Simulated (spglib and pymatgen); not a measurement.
An unreduced description of a crystal follows.

```xyz
2
Lattice="0.4487 0.4297 4.9480 1.4143 2.3859 2.1776 -4.4968 -0.6784 -2.0463" Properties=species:S:1:pos:R:3 pbc="T T T"
Cd     0.4816     1.1801     2.9986
Sc    -0.8353     2.2487     5.5382
```

**Question.** Find the space group, the conventional cell and the occupied Wyckoff positions.

**Answer.** Cubic, point group m-3m, Pearson symbol cP2, CsCl type structure; the primitive cell holds 2 atoms. Sites, in one of the equivalent choices of origin:

Space group Pm-3m (No. 221); a = b = c = 3.5263 Å, α = β = γ = 90.00°

| atom | site | symmetry | x | y | z |
|---|---|---|---|---|---|
| Sc | 1b | m-3m | 0.5000 | 0.5000 | 0.5000 |
| Cd | 1a | m-3m | 0.0000 | 0.0000 | 0.0000 |

Coordinates from mp-1211 of the Materials Project (computed, not measured). Worked out with spglib and pymatgen to 0.01 Å.
